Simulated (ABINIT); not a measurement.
ABINIT run on Li2Se (Fm-3m, 3 atoms in the cell): self-consistent single point.

Computed with PBEsol, norm-conserving pseudopotentials (PseudoDojo nc-sr-04 PBEsol standard) (plane waves; ABINIT 10.0.3).

```
Li2Se
1.0
    0.00000     2.97605     2.97605
    2.97605     0.00000     2.97605
    2.97605     2.97605     0.00000
Li Se
2 1
Direct
  0.75000   0.75000   0.75000
  0.25000   0.25000   0.25000
  0.00000   0.00000   0.00000
```

Reference input (self-consistent single point, DFT, PBE, plane waves, norm-conserving pseudopotentials (PseudoDojo nc-sr-05 PBE standard)): pseudos = [Li.upf, Se.upf]; ecut = 86 Ry; ixc = 11; occopt = 3; tsmear = 0.00036749 Ha; ngkpt = 7 7 7; nshiftk = 1; shiftk = 0 0 0; potentials = PseudoDojo nc-sr-05 PBE standard; nband = 16; kptopt = 1; nstep = 100. This run's input differs from it in these lines:

```diff
@@ -1,2 +1,2 @@
-# Li2Se, PseudoDojo nc-sr-05 PBE standard
+# Li2Se, PseudoDojo nc-sr-04 PBEsol standard
 pp_dirpath "./"
@@ -18,3 +18,3 @@
 ecut 86 Ry
-ixc 11
+ixc -116133
 occopt 3
```

Its files differ too (potentials: PseudoDojo nc-sr-05 PBE standard → PseudoDojo nc-sr-04 PBEsol standard).

Output (repeated stretches shortened):

```
--- !BeginCycle
solver: {iscf: 7, nstep: 100, nline: 4, wfoptalg: 0, }
tolerances: {tolvrs: 1.00E-10, }
...

     iter   Etot(hartree)      deltaE(h)  residm     vres2
 ETOT  1  -134.53716281855    -1.345E+02 2.549E+00 2.281E+01
 ETOT  2  -135.54491032559    -1.008E+00 3.134E-02 1.037E+02
 ETOT  3  -135.55319874963    -8.288E-03 2.383E-03 3.095E+01
 ETOT  4  -135.55674071329    -3.542E-03 4.758E-04 6.117E-03
 ETOT  5  -135.55674181002    -1.097E-06 6.352E-04 3.572E-03
 ETOT  6  -135.55674217874    -3.687E-07 1.585E-04 1.079E-04
 ETOT  7  -135.55674218827    -9.533E-09 2.360E-04 9.281E-06
 ETOT  8  -135.55674218925    -9.842E-10 1.082E-04 2.437E-07
 ETOT  9  -135.55674218927    -2.032E-11 8.001E-05 4.388E-08
 ETOT 10  -135.55674218929    -1.836E-11 6.983E-05 4.663E-12
 At SCF step   10       vres2   =  4.66E-12 < tolvrs=  1.00E-10 =>converged.

 Cartesian components of stress tensor (hartree/bohr^3)
  sigma(1 1)=  4.46981876E-06  sigma(3 2)=  0.00000000E+00
  sigma(2 2)=  4.46981876E-06  sigma(3 1)=  0.00000000E+00
  sigma(3 3)=  4.46981876E-06  sigma(2 1)=  0.00000000E+00

 ----iterations are completed or convergence reached----

 reduced coordinates (array xred) for    3 atoms
       0.750000000000      0.750000000000      0.750000000000
       0.250000000000      0.250000000000      0.250000000000
       0.000000000000      0.000000000000      0.000000000000
 cartesian forces (eV/Angstrom) at end:
    1     -0.00000000000000    -0.00000000000000    -0.00000000000000
    2     -0.00000000000000    -0.00000000000000    -0.00000000000000
   [... lines left out ...]
 Fermi (or HOMO) energy (hartree) =   0.05804   Average Vxc (hartree)=  -0.32279
 Fermi (or HOMO) energy (eV) =   1.57942   Average Vxc (eV)=  -8.78366
   [... lines left out ...]
total_energy        : -1.35556742189292E+02
total_energy_eV     : -3.68868654652387E+03
band_energy         : -2.35075278201523E+01
...

-Cartesian components of stress tensor (GPa)         [Pressure= -1.3151E-01 GPa]
- sigma(1 1)=  1.31506586E-01  sigma(3 2)=  0.00000000E+00
- sigma(2 2)=  1.31506586E-01  sigma(3 1)=  0.00000000E+00
- sigma(3 3)=  1.31506586E-01  sigma(2 1)=  0.00000000E+00

 Calculation completed.
```

The run converged in 10 iterations. Against the reference run the pressure goes from 0.98 to -0.13 GPa and the gap on the mesh goes from 3.098 to 2.961 eV.

The starting cell comes from a database of computed structures (which also holds hypothetical and non-ambient phases and stackings), without a prior relaxation at this level.
